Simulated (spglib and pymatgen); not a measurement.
Simulated powder pattern, Co Kα, λ = 1.79026 Å (kinematic, ideal powder, no thermal factors, no anomalous dispersion; the 14 strongest lines at most, above 1 %, up to 2θ = 90°):

```
2θ (°)  I/Imax (%)
------  ----------
13.92           64
28.04           54
33.71           89
34.70           64
38.47           65
41.10          100
47.52           46
51.21           22
59.64           45
63.86           18
67.17           31
73.50           18
76.04           21
87.95           18
```

Problem. To which candidate does the pattern belong?
A. TlCu3S2, C2/m (No. 12), a = 14.4270 Å, b = 3.8111 Å, c = 8.3955 Å, α = γ = 90.00°, β = 111.16°
B. TlCrS2, R3m, hexagonal axes (No. 160), a = b = 3.6001 Å, c = 22.1663 Å, α = β = 90.00°, γ = 120.00°
C. TlAgS, Pnma (No. 62), a = 8.6671 Å, b = 4.4663 Å, c = 7.3279 Å, α = β = γ = 90.00°
D. LiCrS2, P-3m1 (No. 164), a = b = 3.4943 Å, c = 5.9714 Å, α = β = 90.00°, γ = 120.00°

Solution. B, TlCrS2, R3m, hexagonal axes (No. 160), a = b = 3.6001 Å, c = 22.1663 Å, α = β = 90.00°, γ = 120.00°

Other candidates: TlCu3S2, DFT-relaxed, Materials Project mp-13829; TlAgS, DFT-relaxed, Materials Project mp-1095594; LiCrS2, DFT-relaxed, Materials Project mp-4226.

Coordinates from mp-9630 of the Materials Project (computed, not measured). By spglib and pymatgen, symprec 0.01 Å.
